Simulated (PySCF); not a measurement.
Gas-phase reaction: borazine + 3 H2 = 3 H2BNH2

Method: PySCF energies plus ideal-gas RRHO corrections (1 bar). † marks an energy on the PBE0/def2-TZVP geometry and frequencies; other levels use their own. 6-31G* has spherical d functions here. All species are closed-shell singlets. B3LYP is the form with VWN-RPA correlation. H2BNH2: computed as isolated molecules; such fragments, hydroxides, amides, oligomers or adducts are transient or little studied in the gas. The harmonic model lacks anharmonicity and excited electronic states, which grow with temperature; levels with a mode under 35 cm⁻¹ are left out.

ΔH° and ΔS° at 298 K: B3LYP/6-31G* 252 kJ, 8 J/K; HF/6-31G* 220 kJ, 8 J/K; M06-2X/def2-TZVP† 260 kJ, 6 J/K.

Q: With the heat capacities included, give log10 K (1 bar) at 500, 600, 1200, 1800, 2500 K from B3LYP/6-31G*, HF/6-31G*, M06-2X/def2-TZVP†.

A: 
```tsv
T (K)	B3LYP/6-31G*	HF/6-31G*	M06-2X/def2-TZVP†
500	-26.1	-22.8	-27.1
600	-21.9	-19.1	-22.7
1200	-11.7	-10.3	-12.2
1800	-8.4	-7.5	-8.8
2500	-6.6	-6.0	-6.9
```
